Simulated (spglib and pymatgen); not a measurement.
Space group P6₃ (No. 173); a = b = 9.670 Å, c = 6.140 Å, α = β = 90.00°, γ = 120.00°

```csv
atom,site,symmetry,x,y,z
Tb,6c,1,0.2248,0.3779,0.3208
Ga,2b,3..,0.6667,0.3333,0.3941
Fe,2a,3..,0.0000,0.0000,0.0022
S,6c,1,0.2380,0.1009,0.2365
S,6c,1,0.0888,0.5189,0.0528
S,2b,3..,0.6667,0.3333,0.0251
```

Q: List all atoms of the conventional cell.

A: 24 atoms, in fractional coordinates:

```json
[
 {"atom": "Tb", "x": "0.1531", "y": "0.7752", "z": "0.3208"},
 {"atom": "Tb", "x": "0.2248", "y": "0.3779", "z": "0.3208"},
 {"atom": "Tb", "x": "0.3779", "y": "0.1531", "z": "0.8208"},
 {"atom": "Tb", "x": "0.6221", "y": "0.8469", "z": "0.3208"},
 {"atom": "Tb", "x": "0.7752", "y": "0.6221", "z": "0.8208"},
 {"atom": "Tb", "x": "0.8469", "y": "0.2248", "z": "0.8208"},
 {"atom": "Ga", "x": "0.3333", "y": "0.6667", "z": "0.8941"},
 {"atom": "Ga", "x": "0.6667", "y": "0.3333", "z": "0.3941"},
 {"atom": "Fe", "x": "0.0000", "y": "0.0000", "z": "0.0022"},
 {"atom": "Fe", "x": "0.0000", "y": "0.0000", "z": "0.5022"},
 {"atom": "S", "x": "0.1009", "y": "0.8629", "z": "0.7365"},
 {"atom": "S", "x": "0.1371", "y": "0.2380", "z": "0.7365"},
 {"atom": "S", "x": "0.2380", "y": "0.1009", "z": "0.2365"},
 {"atom": "S", "x": "0.7620", "y": "0.8991", "z": "0.7365"},
 {"atom": "S", "x": "0.8629", "y": "0.7620", "z": "0.2365"},
 {"atom": "S", "x": "0.8991", "y": "0.1371", "z": "0.2365"},
 {"atom": "S", "x": "0.0888", "y": "0.5189", "z": "0.0528"},
 {"atom": "S", "x": "0.4301", "y": "0.9112", "z": "0.0528"},
 {"atom": "S", "x": "0.4811", "y": "0.5699", "z": "0.0528"},
 {"atom": "S", "x": "0.5189", "y": "0.4301", "z": "0.5528"},
 {"atom": "S", "x": "0.5699", "y": "0.0888", "z": "0.5528"},
 {"atom": "S", "x": "0.9112", "y": "0.4811", "z": "0.5528"},
 {"atom": "S", "x": "0.3333", "y": "0.6667", "z": "0.5251"},
 {"atom": "S", "x": "0.6667", "y": "0.3333", "z": "0.0251"}
]
```

Coordinates from mp-1190757 of the Materials Project (computed, not measured). Analysis: spglib and pymatgen, 0.01 Å.
